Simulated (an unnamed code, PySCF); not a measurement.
The pair A = AsH3 (SMILES [AsH3]) (first 4 atoms), B = C3H8 (SMILES CCC); geometry from B3LYP-D3(BJ)/def2-TZVP.
(charge 0, multiplicity 1):
```xyz
15

As    -0.338    -0.141    -0.373
H      0.044     0.014    -1.842
H      0.729    -1.207    -0.149
H      0.609     0.975     0.051
C      0.651    -0.833     4.665
C      0.161    -0.275     3.332
C     -0.684     0.986     3.492
H      1.253    -1.733     4.527
H      1.263    -0.100     5.196
H     -0.190    -1.091     5.314
H     -0.422    -1.039     2.809
H      1.022    -0.058     2.692
H     -1.031     1.361     2.528
H     -1.564     0.790     4.109
H     -0.112     1.782     3.975
```

MP2 and its Hartree–Fock in aug-cc-pVTZ are density fitted. Rows in 6-31G* carry no dispersion term and start afresh at each structure (6-31G* with six Cartesian d functions); the Pople sets are all-electron and without relativity.

Run with the unnamed code with Gaussian orbitals; PySCF for 6-31G* rows.

Total energies (hartree), monomers frozen at their geometry in the pair:

```json
[
 {"structure": "AB", "HF/6-31G*": "-2353.8916469", "HF/aug-cc-pVDZ": "-2354.1752796", "HF/aug-cc-pVTZ": "-2354.2801685"},
 {"structure": "A in the pair's basis", "HF/6-31G*": "-2235.6298200", "HF/aug-cc-pVDZ": "-2235.9005610", "HF/aug-cc-pVTZ": "-2235.9735590"},
 {"structure": "B in the pair's basis", "HF/6-31G*": "-118.2635786", "HF/aug-cc-pVDZ": "-118.2764540", "HF/aug-cc-pVTZ": "-118.3083459"},
 {"structure": "A", "HF/6-31G*": "-2235.6297299", "HF/aug-cc-pVDZ": "-2235.9001804", "HF/aug-cc-pVTZ": "-2235.9735153"},
 {"structure": "B", "HF/6-31G*": "-118.2634303", "HF/aug-cc-pVDZ": "-118.2763239", "HF/aug-cc-pVTZ": "-118.3083315"}
]
```

**Question.** Work out the interaction energy without and with the counterpoise correction, and the superposition error, for each level.

**Answer.** 
E(AB) − E(A) − E(B), times 627.509 kcal/mol, with the monomers in their own basis and then in the pair's basis:
- HF/6-31G*: 0.95 uncorrected, 1.10 corrected; the monomers gain 0.15 kcal/mol from borrowed functions
- HF/aug-cc-pVDZ: 0.77 uncorrected, 1.09 corrected; the monomers gain 0.32 kcal/mol from borrowed functions
- HF/aug-cc-pVTZ: 1.05 uncorrected, 1.09 corrected; the monomers gain 0.04 kcal/mol from borrowed functions
